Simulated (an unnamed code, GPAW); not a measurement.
## 1,4-dicyanobenzene between two Pd chains: relaxation, then transmission at several levels

How well does 1,4-dicyanobenzene between two Pd chains conduct once its atoms have relaxed, and how much do cheaper levels lose?

Calculated with GPAW 26.7.0 and the unnamed code; unnamed-code plane waves; relaxation of the junction with the lead ends held; PAW set soft_1, in the first sound run; inputs show where later runs differ.

This is a report of a sequence of runs, with most program output left out.

## 1. The starting structure

The cell holds 30 atoms: 16 Pd, 2 N, 8 C and 4 H. Cell: a = 10.818 Å, b = 9.000 Å, c = 49.574 Å, α = 90.0°, β = 90.0°, γ = 90.0°. Regions: left lead, 8 atoms (8 Pd); channel, 14 atoms (2 N, 8 C and 4 H); right lead, 8 atoms (8 Pd). Vacuum lies along a and b. The structure is stacked along c, and the current runs across the ab planes.

## 2. Relaxing the atoms

Transmission follows bond lengths closely, so the atoms between the held lead ends are relaxed first, from a slightly shaken start that lets symmetry break.

Contents of input.yaml:

```yaml
crystal:
  lattice:
    - [10.8181116348, 0.0, 0.0]
    - [0.0, 9.0, 0.0]
    - [0.0, 0.0, 49.5738968966]
  atoms:
    - { symbol: Pd, position: [0.5, 0.5, 0.0252148828] }
    - { symbol: Pd, position: [0.5, 0.5, 0.0756446484] }
    - { symbol: Pd, position: [0.5, 0.5, 0.126074414] }
    - { symbol: Pd, position: [0.5, 0.5, 0.1765041796] }
    - { symbol: Pd, position: [0.5, 0.5, 0.2269339452] }
    - { symbol: Pd, position: [0.5, 0.5, 0.2773637108] }
    - { symbol: Pd, position: [0.5043666802, 0.5024776113, 0.3272065412] }
    - { symbol: Pd, position: [0.4994120847, 0.4990442336, 0.3796528767] }
    - { symbol: "N", position: [0.4973843317, 0.5045868309, 0.4194484739] }
    - { symbol: C, position: [0.5028337576, 0.4999922396, 0.4430173405] }
    - { symbol: C, position: [0.5013621623, 0.500366402, 0.4721036008] }
    - { symbol: H, position: [0.7005474525, 0.5041157688, 0.4761987963] }
    - { symbol: H, position: [0.3001774301, 0.4993721601, 0.4753535503] }
    - { symbol: C, position: [0.3835435796, 0.5010263672, 0.4855735151] }
    - { symbol: C, position: [0.6095781365, 0.4947399155, 0.485754842] }
    - { symbol: C, position: [0.3895540643, 0.4982402449, 0.5135586526] }
    - { symbol: C, position: [0.6103001457, 0.4994933681, 0.5134079623] }
    - { symbol: H, position: [0.2989414126, 0.4964195685, 0.5248187101] }
    - { symbol: H, position: [0.7044155069, 0.5005455748, 0.5261004549] }
    - { symbol: C, position: [0.4980779399, 0.4962122521, 0.5281186808] }
    - { symbol: C, position: [0.5002362536, 0.5012461757, 0.5574542753] }
    - { symbol: "N", position: [0.4991236736, 0.5029522868, 0.5805720519] }
    - { symbol: Pd, position: [0.5019414454, 0.5014954649, 0.6219290845] }
    - { symbol: Pd, position: [0.5006131439, 0.4975907904, 0.6725339302] }
    - { symbol: Pd, position: [0.5, 0.5, 0.7226362892] }
    - { symbol: Pd, position: [0.5, 0.5, 0.7730660548] }
    - { symbol: Pd, position: [0.5, 0.5, 0.8234958204] }
    - { symbol: Pd, position: [0.5, 0.5, 0.873925586] }
    - { symbol: Pd, position: [0.5, 0.5, 0.9243553516] }
    - { symbol: Pd, position: [0.5, 0.5, 0.9747851172] }
kpoints:
  mp_grid: { grid: [1, 1, 2] }
hamiltonian:
  xc: pbe
  pseudopotentials: { kind: paw, paw: { folder: soft_1 } }
scf:
  occupations: { method: fermi_dirac, width: 0.1 }
relax:
  f_tol: 0.03
  max_steps: 80
  constraints: [{ sites: [0, 1, 2, 3, 4, 5, 24, 25, 26, 27, 28, 29] }]
```

Command:

```
$ dft run input.yaml --threads 4 --pin off --max-ram 8192MiB --backend cpu --events-out ev --progress --plain --runs-dir out
```

Run time: 7.7 min. Hardware: 4 threads of Arm Neoverse V1, shared host; peak memory 5.4 GiB; 30 min of CPU time.

The steps of the relaxation:

| step | energy less that of the first step (eV) | largest force component (eV/Å) |
| --- | --- | --- |
| 1 | 0.0000 | 3.7678 |
| 2 | -0.4625 | 1.3312 |
| 3 | -0.5667 | 0.1435 |
| 4 | -0.5930 | 0.1561 |
| 5 | -0.6040 | 0.0525 |
| 6 | -0.6064 | 0.0100 |
| 7 | -0.6070 | 0.0192 |
| 8 | -0.6074 | 0.0278 |
| 9 | -0.6078 | 0.0199 |

The atoms that moved most (Å):

| atom | dx | dy | dz | length |
| --- | --- | --- | --- | --- |
| Pd24 | -0.508 | -0.062 | 0.000 | 0.511 |
| Pd7 | 0.453 | 0.008 | 0.014 | 0.453 |
| Pd8 | -0.115 | 0.004 | -0.068 | 0.134 |
| Pd23 | 0.107 | 0.008 | -0.006 | 0.107 |
| H19 | -0.039 | 0.035 | -0.083 | 0.098 |
| H12 | -0.024 | 0.004 | -0.075 | 0.079 |
| N22 | 0.066 | -0.017 | 0.033 | 0.076 |
| C15 | 0.020 | 0.071 | 0.000 | 0.074 |

This step gave:

```yaml
free_energy: -114364.4448 eV
smearing_term_ts: 1.646 eV
symmetry_operations: 1
```

The relaxation lowered the energy of the cell by 0.608 eV.

## 3. Plane-wave reference (PBE)

Plane waves give the reference curve, free of the bias of atom-centred orbitals.

This step: unnamed-code plane waves; Landauer transmission by layers, zero bias; PAW set soft_1 (unnamed code).

Contents of input.yaml:

```yaml
crystal:
  lattice:
    - [10.8181116348, 0.0, 0.0]
    - [0.0, 9.0, 0.0]
    - [0.0, 0.0, 49.5738968966]
  atoms:
    - { symbol: Pd, position: [0.5, 0.5, 0.0252148828] }
    - { symbol: Pd, position: [0.5, 0.5, 0.0756446484] }
    - { symbol: Pd, position: [0.5, 0.5, 0.126074414] }
    - { symbol: Pd, position: [0.5, 0.5, 0.1765041796] }
    - { symbol: Pd, position: [0.5, 0.5, 0.2269339452] }
    - { symbol: Pd, position: [0.5, 0.5, 0.2773637108] }
    - { symbol: Pd, position: [0.5462179001, 0.5033949645, 0.327491003] }
    - { symbol: Pd, position: [0.4887609792, 0.4994873111, 0.3782717868] }
    - { symbol: "N", position: [0.4954622489, 0.4998228696, 0.4188402521] }
    - { symbol: C, position: [0.4968053805, 0.5003922554, 0.4425464082] }
    - { symbol: C, position: [0.4984410522, 0.5002857746, 0.4713283606] }
    - { symbol: H, position: [0.6983312337, 0.5045717722, 0.4746787269] }
    - { symbol: H, position: [0.2989379404, 0.4963949083, 0.4756558311] }
    - { symbol: C, position: [0.3869617442, 0.4981598787, 0.4863110489] }
    - { symbol: C, position: [0.6114030585, 0.5026779378, 0.4857569506] }
    - { symbol: C, position: [0.3883905752, 0.4980876439, 0.5143230011] }
    - { symbol: C, position: [0.6128179405, 0.5026236299, 0.5137684026] }
    - { symbol: H, position: [0.3014716111, 0.4962398999, 0.5254075861] }
    - { symbol: H, position: [0.7008521296, 0.5044075625, 0.5244305487] }
    - { symbol: C, position: [0.5013480703, 0.5002799693, 0.5287514378] }
    - { symbol: C, position: [0.5030792589, 0.5004223001, 0.5575305452] }
    - { symbol: "N", position: [0.5052550564, 0.5010302194, 0.581231485] }
    - { symbol: Pd, position: [0.5118219148, 0.5023963552, 0.621798192] }
    - { symbol: Pd, position: [0.4536809417, 0.4906983767, 0.672529087] }
    - { symbol: Pd, position: [0.5, 0.5, 0.7226362892] }
    - { symbol: Pd, position: [0.5, 0.5, 0.7730660548] }
    - { symbol: Pd, position: [0.5, 0.5, 0.8234958204] }
    - { symbol: Pd, position: [0.5, 0.5, 0.873925586] }
    - { symbol: Pd, position: [0.5, 0.5, 0.9243553516] }
    - { symbol: Pd, position: [0.5, 0.5, 0.9747851172] }
kpoints:
  mp_grid: { grid: [1, 1, 2] }
hamiltonian:
  xc: pbe
  pseudopotentials: { kind: paw, paw: { folder: soft_1 } }
scf:
  occupations: { method: fermi_dirac, width: 0.1 }
output:
  transmission:
    leads: [[0, 1]]
    e_range: [-2, 2]
    de: 0.025
    kmesh: [1, 1]
    reduced_basis: true
  write_potential: true
  write_density: true
  volumetric_format: npy
```

Elapsed: 86 min, on 4 threads; peak memory 6.9 GiB.

This step gave:

* free energy: -114364.4454 eV
* lead level: 0 eV from the Fermi level
* transmission at the Fermi level (one spin): 0.04389
* open channels of the lead at the Fermi level (one spin): 4
* step of the potential along the lead: 1.9 meV
* offset of the lead: 0 Å
* filling of the lead less its bulk value, in size: 10.8 meV
* conductance: 0.04266 G₀

One spin. Transmission, zone mean against energy, zero at the Fermi level:

| energy (eV) | transmission, zone mean |
| --- | --- |
| -2.000 | 0.0214 |
| -1.800 | 0.0798 |
| -1.600 | 0.111 |
| -1.400 | 0.147 |
| -1.200 | 0.169 |
| -1.175 | 0.189 |
| -1.000 | 0.110 |
| -0.800 | 0.207 |
| -0.600 | 0.0734 |
| -0.550 | 0.983 |
| -0.400 | 0.148 |
| -0.200 | 0.0760 |
| 0.000 | 0.0439 |
| 0.200 | 8.0e-7 |
| 0.400 | 1.4e-6 |
| 0.600 | 1.5e-6 |
| 0.800 | 2.4e-4 |
| 1.000 | 7.5e-6 |
| 1.200 | 8.4e-6 |
| 1.400 | 1.1e-5 |
| 1.600 | 1.5e-5 |
| 1.800 | 2.3e-5 |
| 2.000 | 3.6e-5 |

One spin. The open channels, zone mean by energy, zero at the Fermi level:

energy (eV), open channels, zone mean and a bar from the least value:
```
   -2.000       3.00 ###############
   -1.800       3.00 ###############
   -1.600       3.00 ###############
   -1.400       3.00 ###############
   -1.200       3.00 ###############
   -1.000       5.00 ##############################
   -0.800       5.00 ##############################
   -0.600       5.00 ##############################
   -0.400       4.00 ######################
   -0.200       4.00 ######################
    0.000       4.00 ######################
    0.200       1.00 
    0.400       1.00 
    0.600       1.00 
    0.800       1.00 
    1.000       1.00 
    1.200       1.00 
    1.400       1.00 
    1.600       1.00 
    1.800       1.00 
    2.000       1.00
```

Crystal 0, spin -, k parallel (0, 0); distinct values, listed up to 1.5 1/Å. Table of Im kz of the slowest decaying states by energy, zero at the Fermi level:

| energy (eV) | decay 1 (Å⁻¹) | decay 2 (Å⁻¹) | decay 3 (Å⁻¹) | decay 4 (Å⁻¹) |
| --- | --- | --- | --- | --- |
| -2.000 | 0.729 | 0.818 | 0.819 | 1.32 |
| -1.800 | 0.679 | 0.728 | 0.729 | 1.31 |
| -1.600 | 0.614 | 0.614 | 0.625 | 1.29 |
| -1.400 | 0.452 | 0.453 | 0.565 | 1.27 |
| -1.200 | 0.0750 | 0.0777 | 0.498 | 1.25 |
| -1.000 | 0.419 | 1.23 | 1.26 | 1.26 |
| -0.800 | 0.321 | 1.20 | 1.24 | 1.24 |
| -0.600 | 0.175 | 1.18 | 1.22 | 1.22 |
| -0.400 | 0.395 | 0.395 | 1.16 | 1.20 |
| -0.200 | 0.552 | 0.552 | 1.14 | 1.17 |
| 0.000 | 0.656 | 1.12 | 1.15 | 1.16 |
| 0.200 | 0.0869 | 0.0877 | 0.101 | 0.734 |
| 0.400 | 0.177 | 0.178 | 0.225 | 0.797 |
| 0.600 | 0.228 | 0.228 | 0.302 | 0.850 |
| 0.800 | 0.263 | 0.263 | 0.361 | 0.894 |
| 1.000 | 0.288 | 0.289 | 0.411 | 0.932 |
| 1.200 | 0.307 | 0.307 | 0.454 | 0.966 |
| 1.400 | 0.319 | 0.320 | 0.492 | 0.964 |
| 1.600 | 0.326 | 0.327 | 0.525 | 0.941 |
| 1.800 | 0.328 | 0.330 | 0.555 | 0.917 |
| 2.000 | 0.324 | 0.327 | 0.582 | 0.887 |

Crystal 0, spin -, k parallel (0, 0). Table of Re kz of states that move upwards by energy, zero at the Fermi level:

| energy (eV) | channel 1 (Å⁻¹) | channel 2 (Å⁻¹) | channel 3 (Å⁻¹) | channel 4 (Å⁻¹) | channel 5 (Å⁻¹) |
| --- | --- | --- | --- | --- | --- |
| -2.000 | -0.781 | -0.780 | 0.603 | - | - |
| -1.800 | -0.711 | -0.710 | 0.637 | - | - |
| -1.600 | -0.646 | -0.646 | 0.672 | - | - |
| -1.400 | -0.586 | -0.585 | 0.707 | - | - |
| -1.200 | -0.527 | -0.527 | 0.744 | - | - |
| -1.000 | -0.470 | -0.470 | 0.486 | 0.486 | 0.783 |
| -0.800 | -0.413 | -0.413 | 0.750 | 0.750 | 0.826 |
| -0.600 | -0.355 | -0.354 | 0.873 | 1.10 | 1.10 |
| -0.400 | -0.294 | -0.293 | 0.203 | 0.927 | - |
| -0.200 | -0.226 | -0.225 | 0.334 | 0.993 | - |
| 0.000 | -0.141 | -0.140 | 0.425 | 1.08 | - |
| 0.200 | 0.497 | - | - | - | - |
| 0.400 | 0.557 | - | - | - | - |
| 0.600 | 0.609 | - | - | - | - |
| 0.800 | 0.655 | - | - | - | - |
| 1.000 | 0.695 | - | - | - | - |
| 1.200 | 0.732 | - | - | - | - |
| 1.400 | 0.765 | - | - | - | - |
| 1.600 | 0.796 | - | - | - | - |
| 1.800 | 0.825 | - | - | - | - |
| 2.000 | 0.853 | - | - | - | - |

The electrostatic potential energy of an electron (with the applied field's), less the Fermi level, planar mean oscillates, so the rows of the table below give means over windows of 2.48 Å about each position, cut where the curve ends. Its first 14 maxima inside the range that stand out by 2 % of the span (Å: eV): 2.5: 5.08, 5.0: 5.08, 7.4: 5.07, 10.1: 5.05, 12.5: 5.02, 15.0: 4.96, 17.5: 4.75, 20.0: 4.53, 21.3: 3.90, 22.6: 3.61, 24.8: 3.24, 27.0: 3.61, 28.2: 3.90, 29.6: 4.53. Its first 14 minima: 1.2: 3.69, 3.7: 3.69, 6.2: 3.69, 8.8: 3.68, 11.3: 3.64, 13.8: 3.62, 16.2: 3.48, 18.7: 3.29, 20.8: 3.73, 22.0: 3.25, 23.8: 1.88, 25.8: 1.88, 27.5: 3.25, 28.8: 3.73.

The electrostatic potential energy of an electron (with the applied field's), less the Fermi level, planar mean by z; means over each step:

| z (Å) | electrostatic potential energy of an electron (with the applied field's), less the Fermi level, planar mean (eV) |
| --- | --- |
| 1.24 | 4.43 |
| 3.72 | 4.43 |
| 6.20 | 4.42 |
| 8.68 | 4.42 |
| 11.16 | 4.38 |
| 13.64 | 4.35 |
| 16.12 | 4.23 |
| 18.60 | 4.03 |
| 21.08 | 3.82 |
| 23.56 | 2.70 |
| 26.04 | 2.70 |
| 28.52 | 3.83 |
| 31.00 | 4.03 |
| 33.48 | 4.23 |
| 35.96 | 4.35 |
| 38.44 | 4.38 |
| 40.92 | 4.42 |
| 43.40 | 4.42 |
| 45.88 | 4.43 |
| 48.36 | 4.38 |

The valence density, planar mean oscillates, so the rows of the table below give means over windows of 2.48 Å about each position, cut where the curve ends. Its first 14 maxima inside the range that stand out by 2 % of the span (Å: e/Å³): 1.2: 0.180, 3.7: 0.180, 6.2: 0.179, 8.8: 0.178, 11.3: 0.179, 13.8: 0.180, 16.2: 0.180, 18.7: 0.180, 20.9: 0.0474, 23.7: 0.100, 25.9: 0.100, 28.6: 0.0474, 30.8: 0.180, 33.3: 0.180. Its first 14 minima: 2.5: 0.0124, 5.0: 0.0124, 7.4: 0.0126, 10.1: 0.0125, 12.5: 0.0123, 15.0: 0.0127, 17.5: 0.0114, 19.8: 0.0152, 22.6: 0.0267, 24.8: 0.0550, 27.0: 0.0267, 29.7: 0.0152, 32.1: 0.0115, 34.6: 0.0127.

The valence density, planar mean by z; means over each step:

| z (Å) | valence density, planar mean (e/Å³) |
| --- | --- |
| 1.24 | 0.0744 |
| 3.72 | 0.0744 |
| 6.20 | 0.0744 |
| 8.68 | 0.0745 |
| 11.16 | 0.0744 |
| 13.64 | 0.0746 |
| 16.12 | 0.0746 |
| 18.60 | 0.0744 |
| 21.08 | 0.0349 |
| 23.56 | 0.0611 |
| 26.04 | 0.0609 |
| 28.52 | 0.0348 |
| 31.00 | 0.0744 |
| 33.48 | 0.0746 |
| 35.96 | 0.0746 |
| 38.44 | 0.0744 |
| 40.92 | 0.0745 |
| 43.40 | 0.0744 |
| 45.88 | 0.0744 |
| 48.36 | 0.0788 |

The largest of the program's own error estimates on the conductance is 6.3 %. T at the Fermi level is 0.0439 of 4 open channels a spin.

## 4. GPAW, dzp

The script solves lead and junction separately, takes H and S in the orbital basis, and joins semi-infinite leads through their self-energies; the dzp basis is the working standard.

This step: GPAW LCAO, PAW setups; Landauer transmission from Green's functions with principal layers (ASE), zero bias (GPAW 26.7.0).

Contents of run.py:

```python
import json
import numpy as np
from ase import Atoms
from ase.transport.calculators import TransportCalculator
from gpaw import GPAW, FermiDirac
from gpaw.lcao.tools import get_lcao_hamiltonian
from scipy.linalg import eigh

# The junction with lead layers at both ends, along the third cell vector
device = Atoms(
    ['Pd', 'Pd', 'Pd', 'Pd', 'Pd', 'Pd', 'Pd', 'Pd', 'N', 'C', 'C', 'H', 'H', 'C', 'C', 'C', 'C', 'H', 'H', 'C', 'C', 'N', 'Pd', 'Pd', 'Pd', 'Pd', 'Pd', 'Pd', 'Pd', 'Pd'],
    positions=[
        [5.40906, 4.50000, 1.25000],
        [5.40906, 4.50000, 3.75000],
        [5.40906, 4.50000, 6.25000],
        [5.40906, 4.50000, 8.75000],
        [5.40906, 4.50000, 11.25000],
        [5.40906, 4.50000, 13.75000],
        [5.90905, 4.53055, 16.23501],
        [5.28747, 4.49539, 18.75241],
        [5.35997, 4.49841, 20.76354],
        [5.37450, 4.50353, 21.93875],
        [5.39219, 4.50257, 23.36558],
        [7.55463, 4.54115, 23.53167],
        [3.23394, 4.46755, 23.58011],
        [4.18620, 4.48344, 24.10833],
        [6.61423, 4.52410, 24.08086],
        [4.20165, 4.48279, 25.49700],
        [6.62953, 4.52361, 25.46950],
        [3.26135, 4.46616, 26.04650],
        [7.58190, 4.53967, 25.99807],
        [5.42364, 4.50252, 26.21227],
        [5.44237, 4.50380, 27.63896],
        [5.46591, 4.50927, 28.81391],
        [5.53695, 4.52157, 30.82496],
        [4.90797, 4.41629, 33.33989],
        [5.40906, 4.50000, 35.82390],
        [5.40906, 4.50000, 38.32390],
        [5.40906, 4.50000, 40.82390],
        [5.40906, 4.50000, 43.32390],
        [5.40906, 4.50000, 45.82390],
        [5.40906, 4.50000, 48.32390]],
    cell=[[10.81811, 0.0, 0.0], [0.0, 9.0, 0.0], [0.0, 0.0, 49.5739]],
    pbc=True)

# One principal layer of the lead: the first 5 atoms of the device
lead = Atoms(
    ['Pd', 'Pd', 'Pd', 'Pd', 'Pd'],
    positions=[
        [5.40906, 4.50000, 1.25000],
        [5.40906, 4.50000, 3.75000],
        [5.40906, 4.50000, 6.25000],
        [5.40906, 4.50000, 8.75000],
        [5.40906, 4.50000, 11.25000]],
    cell=[[10.81811, 0.0, 0.0], [0.0, 9.0, 0.0], [0.0, 0.0, 12.5]],
    pbc=True)

settings = dict(mode='lcao', basis='dzp', xc='PBE', h=0.18,
                occupations=FermiDirac(0.1), maxiter=250,
                mixer=dict(beta=0.1, nmaxold=8, weight=100.0),
                convergence=dict(density=0.0001))
energies = np.arange(-2, 2 + 1e-9, 0.025)
eta = 0.0001
n1, n2 = 1, 1
# k and -k transmit alike, so half of the mesh across the current serves
mesh = [(i, j) for i in range(n1) for j in range(n2) if (i, j) <= (-i % n1, -j % n2)]
weights = np.array([1 if (i, j) == (-i % n1, -j % n2) else 2 for i, j in mesh]) / (n1 * n2)

# [... helper functions left out ...]
fermi_lead = ground_state(lead, (1, 1, 9), 'lead.txt')
fermi_device = ground_state(device, (1, 1, 2), 'device.txt')
# [... loop over the mesh left out, but for ...]
        # Shift the lead onto the potential of the device's first layer
        shift = ((H[:, 0, 0] - H0[:, 0, 0]) / S0[0, 0]).real.mean()
# [...]
kT = 8.617333e-5 * 300
bias = [0.1, 0.2, 0.5, 1.0, 1.5, 2.0]
# [... integrals and printing left out ...]
```

Command:

```
$ OMP_NUM_THREADS=1 OPENBLAS_NUM_THREADS=1 python run.py
```

Numbers from this step:

```
conductance                                    : 0.03481 G₀
largest coupling past the next principal layer : 1.07e-4 eV
largest misfit of the first principal layer    : 0.06341 eV
shift that aligns the lead                     : -9.36e-4 eV
basis functions of the junction                : 582
basis functions of a principal layer           : 135
transmission at the Fermi level (one spin)     : 0.03601
```

One spin. Transmission, zone mean against energy, zero at the Fermi level:

energy (eV), transmission, zone mean and a bar:
```
   -2.000      0.016 #
   -1.900      0.040 #
   -1.800      0.071 ##
   -1.700      0.092 ###
   -1.600      0.105 ###
   -1.500      0.119 ####
   -1.400      0.138 ####
   -1.300      0.161 #####
   -1.200      0.177 ######
   -1.175      0.178 ######
   -1.100      0.174 #####
   -1.000      0.158 #####
   -0.900      0.106 ###
   -0.800      0.099 ###
   -0.700      0.229 #######
   -0.600      0.253 ########
   -0.500      0.159 #####
   -0.475      0.959 ##############################
   -0.400      0.161 #####
   -0.300      0.081 ###
   -0.200      0.064 ##
   -0.100      0.054 ##
    0.000      0.036 #
    0.100      0.008 
    0.200      0.000 
    0.300      0.000 
    0.400      0.000 
    0.500      0.000 
    0.600      0.000 
    0.700      0.000 
    0.800      0.000 
    0.900      0.000 
    1.000      0.000 
    1.100      0.000 
    1.200      0.000 
    1.300      0.000 
    1.400      0.000 
    1.500      0.000 
    1.600      0.000 
    1.700      0.000 
    1.800      0.000 
    1.900      0.000 
    2.000      0.000
```

Not self-consistent under bias; the bias window is split evenly. Current through one cell, from the zero-bias transmission against bias:

| bias (V) | current through one cell, from the zero-bias transmission (μA) |
| --- | --- |
| 0.100 | 0.267 |
| 0.200 | 0.518 |
| 0.500 | 1.27 |
| 1.000 | 5.56 |
| 1.500 | 10.0 |
| 2.000 | 12.4 |

Table of transmission of the three most open eigenchannels by energy, zero at the Fermi level:

| energy (eV) | channel 1 | channel 2 | channel 3 |
| --- | --- | --- | --- |
| -2.000 | 0.0164 | 1.3e-5 | 1.2e-6 |
| -1.900 | 0.0404 | 2.7e-5 | 1.5e-6 |
| -1.800 | 0.0712 | 5.9e-5 | 1.5e-6 |
| -1.700 | 0.0922 | 1.3e-4 | 1.4e-6 |
| -1.600 | 0.105 | 2.3e-4 | 1.2e-6 |
| -1.500 | 0.118 | 3.8e-4 | 9.7e-7 |
| -1.400 | 0.137 | 5.6e-4 | 8.6e-7 |
| -1.300 | 0.160 | 7.5e-4 | 7.9e-7 |
| -1.200 | 0.176 | 9.0e-4 | 7.7e-7 |
| -1.100 | 0.173 | 9.2e-4 | 7.6e-7 |
| -1.000 | 0.157 | 8.0e-4 | 8.6e-7 |
| -0.900 | 0.105 | 5.8e-4 | 8.5e-7 |
| -0.800 | 0.0989 | 4.5e-4 | 6.3e-7 |
| -0.700 | 0.229 | 7.0e-4 | 1.4e-6 |
| -0.600 | 0.252 | 0.00124 | 1.6e-6 |
| -0.500 | 0.159 | 6.2e-4 | 3.6e-7 |
| -0.400 | 0.161 | 3.4e-4 | 1.8e-6 |
| -0.300 | 0.0806 | 2.0e-4 | 7.9e-6 |
| -0.200 | 0.0643 | 1.8e-4 | 8.6e-6 |
| -0.100 | 0.0534 | 1.9e-4 | 5.7e-6 |
| 0.000 | 0.0358 | 1.6e-4 | 2.6e-6 |
| 0.100 | 0.00812 | 5.7e-5 | 4.1e-7 |
| 0.200 | 7.4e-7 | 2.0e-12 | 0 |

At the Fermi level T is 0.0360 against 0.0439 in plane waves. Couplings past the next layer reach 1.1e-4 eV, small enough to drop; the matrix elements of the cell's first layer differ from the bulk lead's by up to 0.063 eV. That layer keeps its own values in the calculation, and only beyond it is the lead taken as perfect. The Fermi levels of lead and junction count from different zeros of potential, one for each periodic cell; with both set to zero, the small remaining shift is what aligns them. By hand: G = 0.03481 × 77.48 μS = 2.70 μS, a resistance of 371 kΩ; at 0.1 V a linear junction would pass 0.270 μA, and the integral over the bias window gives 0.267 μA.

(Continued in part 2 of 2.)

[Logs are printed without paths, hosts, clocks, repeated set-up lines and the standing remarks that a program may print on its own settings, such as how far it seeks lower states.]

[Hosts, paths, dates, database ids (printed as entryN), source tags and the programs' standing remarks are cut or masked in the printed files.]
